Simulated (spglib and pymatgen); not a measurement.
## In4GeSb2Te in I-42m

Space group I-42m (No. 121); a = 6.563 Å, b = 6.563 Å, c = 13.114 Å, α = 90.00°, β = 90.00°, γ = 90.00°

```tsv
atom	site	symmetry	x	y	z
In	8i	..m	0.2711	0.2711	0.1226
Ge	2b	-42m	0.0000	0.0000	0.5000
Sb	4d	-4..	0.0000	0.5000	0.2500
Te	2a	-42m	0.0000	0.0000	0.0000
```

In the conventional cell, repeated periodically, the Te atom at (0.0000, 0.0000, 0.0000) of the first cell is removed; no atom relaxes.

Q: What space group results, and how do the sites split?

A: Tetragonal, point group -42m (order 8, from 8), Pearson symbol tP15. Geometry alone; nothing is said of energy. Sites in one of the equivalent settings:

Space group P-42m (No. 111); a = 6.563 Å, b = 6.563 Å, c = 13.114 Å, α = 90.00°, β = 90.00°, γ = 90.00°

```tsv
atom	site	symmetry	x	y	z
In	4n	..m	0.2711	0.2711	0.1226
In	4n	..m	0.2289	0.2289	0.6226
Ge	1d	-42m	0.5000	0.5000	0.0000
Sb	4m	2..	0.0000	0.5000	0.2500
Ge	1c	-42m	0.0000	0.0000	0.5000
Te	1b	-42m	0.5000	0.5000	0.5000
```

Structure: Materials Project mp-1223874, relaxed with DFT. Analysis: spglib and pymatgen, 0.01 Å.
